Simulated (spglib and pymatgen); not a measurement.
Space group I4/mmm (No. 139); a = 3.8972 Å, b = 3.8972 Å, c = 10.8535 Å, α = 90.00°, β = 90.00°, γ = 90.00°

```csv
atom,site,symmetry,x,y,z
Ho,2a,4/mmm,0.0000,0.0000,0.0000
Fe,4d,-4m2,0.0000,0.5000,0.2500
Ge,4e,4mm,0.0000,0.0000,0.3862
```

All Ho atoms are moved by 0.15 Å along [010], the rest is kept.

Task: What space group results, and how do the sites split?

Result: Orthorhombic, point group mm2 (order 4, from 16), Pearson symbol oI10. Sites in one of the equivalent settings:

Space group Imm2 (No. 44); a = 3.8972 Å, b = 10.8535 Å, c = 3.8972 Å, α = 90.00°, β = 90.00°, γ = 90.00°

```csv
atom,site,symmetry,x,y,z
Ho,2a,mm2,0.0000,0.0000,0.0385
Fe,4d,m..,0.0000,0.2500,0.5000
Ge,4d,m..,0.0000,0.3862,0.0000
```

Coordinates from mp-3065 of the Materials Project (computed, not measured). Analysis: spglib and pymatgen, 0.01 Å.
